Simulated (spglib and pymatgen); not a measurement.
Space group C2/m (No. 12); a = 11.3599 Å, b = 8.9860 Å, c = 9.6437 Å, α = γ = 90.00°, β = 125.43°

```json
[
 {"atom": "In", "site": "4i", "symmetry": "m", "x": "0.2031", "y": "0.5000", "z": "0.1681"},
 {"atom": "In", "site": "8j", "symmetry": "1", "x": "0.0391", "y": "0.2138", "z": "0.3106"},
 {"atom": "In", "site": "4i", "symmetry": "m", "x": "0.1776", "y": "0.0000", "z": "0.1176"},
 {"atom": "In", "site": "2d", "symmetry": "2/m", "x": "0.0000", "y": "0.5000", "z": "0.5000"},
 {"atom": "Pt", "site": "8j", "symmetry": "1", "x": "0.3027", "y": "0.2400", "z": "0.3403"},
 {"atom": "Pt", "site": "4i", "symmetry": "m", "x": "0.4538", "y": "0.0000", "z": "0.1764"},
 {"atom": "Pt", "site": "4i", "symmetry": "m", "x": "0.2556", "y": "0.0000", "z": "0.5072"},
 {"atom": "Pt", "site": "4g", "symmetry": "2", "x": "0.0000", "y": "0.2477", "z": "0.0000"},
 {"atom": "Pt", "site": "2c", "symmetry": "2/m", "x": "0.5000", "y": "0.5000", "z": "0.5000"},
 {"atom": "Pt", "site": "4e", "symmetry": "-1", "x": "0.2500", "y": "0.2500", "z": "0.0000"}
]
```

Which lines does a powder of this crystal give with Cu Kα radiation (λ = 1.54184 Å)?

Simulated powder pattern, Cu Kα, λ = 1.54184 Å (kinematic, ideal powder, no thermal factors, no anomalous dispersion; the 30 strongest lines at most, above 1 %, up to 2θ = 90°):

```json
[
 {"2θ (°)": "21.20", "d (Å)": "4.190", "I/Imax (%)": "5.3", "hkl": "(-1 1 2)"},
 {"2θ (°)": "22.80", "d (Å)": "3.900", "I/Imax (%)": "7.1", "hkl": "(021)"},
 {"2θ (°)": "31.39", "d (Å)": "2.850", "I/Imax (%)": "4.7", "hkl": "(130)"},
 {"2θ (°)": "34.30", "d (Å)": "2.614", "I/Imax (%)": "5.2", "hkl": "(-2 2 3)"},
 {"2θ (°)": "35.46", "d (Å)": "2.532", "I/Imax (%)": "8.1", "hkl": "(-1 3 2)"},
 {"2θ (°)": "38.34", "d (Å)": "2.348", "I/Imax (%)": "5.9", "hkl": "(311)"},
 {"2θ (°)": "38.92", "d (Å)": "2.314", "I/Imax (%)": "21", "hkl": "(400)"},
 {"2θ (°)": "39.13", "d (Å)": "2.302", "I/Imax (%)": "74", "hkl": "(-4 2 1)"},
 {"2θ (°)": "39.35", "d (Å)": "2.290", "I/Imax (%)": "42", "hkl": "(-4 2 3)"},
 {"2θ (°)": "39.36", "d (Å)": "2.289", "I/Imax (%)": "35", "hkl": "(-4 0 4)"},
 {"2θ (°)": "39.84", "d (Å)": "2.263", "I/Imax (%)": "100", "hkl": "(023)"},
 {"2θ (°)": "40.14", "d (Å)": "2.247", "I/Imax (%)": "49", "hkl": "(040)"},
 {"2θ (°)": "56.67", "d (Å)": "1.624", "I/Imax (%)": "12", "hkl": "(402)"},
 {"2θ (°)": "57.15", "d (Å)": "1.612", "I/Imax (%)": "12", "hkl": "(440)"},
 {"2θ (°)": "57.33", "d (Å)": "1.607", "I/Imax (%)": "6.5", "hkl": "(-4 0 6)"},
 {"2θ (°)": "57.48", "d (Å)": "1.603", "I/Imax (%)": "21", "hkl": "(-4 4 4)"},
 {"2θ (°)": "65.77", "d (Å)": "1.420", "I/Imax (%)": "12", "hkl": "(-8 0 4)"},
 {"2θ (°)": "71.43", "d (Å)": "1.321", "I/Imax (%)": "6.5", "hkl": "(423)"},
 {"2θ (°)": "71.71", "d (Å)": "1.316", "I/Imax (%)": "11", "hkl": "(442)"},
 {"2θ (°)": "72.12", "d (Å)": "1.310", "I/Imax (%)": "7.3", "hkl": "(006)"},
 {"2θ (°)": "72.16", "d (Å)": "1.309", "I/Imax (%)": "10", "hkl": "(-4 2 7)"},
 {"2θ (°)": "72.26", "d (Å)": "1.307", "I/Imax (%)": "11", "hkl": "(-4 6 1)"},
 {"2θ (°)": "72.29", "d (Å)": "1.307", "I/Imax (%)": "6.8", "hkl": "(-4 4 6)"},
 {"2θ (°)": "72.41", "d (Å)": "1.305", "I/Imax (%)": "6.7", "hkl": "(-4 6 3)"},
 {"2θ (°)": "72.73", "d (Å)": "1.300", "I/Imax (%)": "14", "hkl": "(063)"},
 {"2θ (°)": "79.31", "d (Å)": "1.208", "I/Imax (%)": "13", "hkl": "(-8 2 1)"},
 {"2θ (°)": "79.93", "d (Å)": "1.200", "I/Imax (%)": "12", "hkl": "(-8 4 4)"},
 {"2θ (°)": "80.15", "d (Å)": "1.197", "I/Imax (%)": "12", "hkl": "(-8 2 7)"},
 {"2θ (°)": "85.90", "d (Å)": "1.131", "I/Imax (%)": "8.7", "hkl": "(046)"},
 {"2θ (°)": "86.68", "d (Å)": "1.123", "I/Imax (%)": "4.6", "hkl": "(080)+(-6 6 5)"}
]
```

The structure is the DFT-relaxed one (GGA, GGA+U or r2SCAN) of Materials Project entry mp-571060. (spglib and pymatgen; tolerance 0.01 Å.)
